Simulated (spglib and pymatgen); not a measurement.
# Lu5Ni2Bi in I4/mcm

```cif
data_Bi4Lu20Ni8
_chemical_formula_sum 'Lu20 Ni8 Bi4'
_space_group_name_H-M_alt 'I4/mcm'
_space_group_IT_number 140
_space_group_name_Hall '-I 4 2c'
_cell_length_a 7.38945
_cell_length_b 7.38945
_cell_length_c 13.49899
_cell_angle_alpha 90.000
_cell_angle_beta 90.000
_cell_angle_gamma 90.000
loop_
_atom_site_label
_atom_site_type_symbol
_atom_site_symmetry_multiplicity
_atom_site_Wyckoff_symbol
_atom_site_fract_x
_atom_site_fract_y
_atom_site_fract_z
_atom_site_occupancy
Lu1 Lu 4 c 0.00000 0.00000 0.00000 1
Lu2 Lu 16 l 0.34373 0.15627 0.13204 1
Ni1 Ni 8 h 0.13380 0.36620 0.00000 1
Bi1 Bi 4 a 0.00000 0.00000 0.25000 1
```

Q: Describe the stacking of atomic layers parallel to (001) and the surface mesh of an ideal cut.

A: Surface mesh 7.389 Å × 7.389 Å, angle 90.0°, area 54.60 Å². The stacking repeats (up to a lateral shift) every 6.749 Å. Layers (atoms within 0.1 Å grouped), per mesh:

```tsv
layer	height (Å)	atoms	gap to next (Å)
1	0.00	Lu4	1.59
2	1.59	Bi2	1.59
3	3.18	Lu4	1.78
4	4.97	Lu2 Ni4	1.78
```

Coordinates from mp-1210651 of the Materials Project (computed, not measured). By spglib and pymatgen, symprec 0.01 Å.
